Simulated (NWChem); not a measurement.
```tsv
	SMILES	formula	geometry optimised at
A	[F][In]([F])[Br]	InBrF2	PBE0/def2-SVP
B	[CH3][Al]([Cl])[I]	CH3AlClI	PBE0/def2-SVP
C	[Zn]([F])[CH3]	CH3FZn	PBE0/def2-SVP
D	[NH]=[V]([OH])([OH])[F]	VNH3O2F	PBE0/def2-SVP
```

### Question
Rank by dipole moment, lowest first, as NWChem gives it at PBE/def2-SVP; def2 core potentials past Kr. Flexible species stand in one conformer each, which need not be the lowest.

### Answer
A (1.32 D), B (1.88 D), C (2.35 D), D (3.68 D)
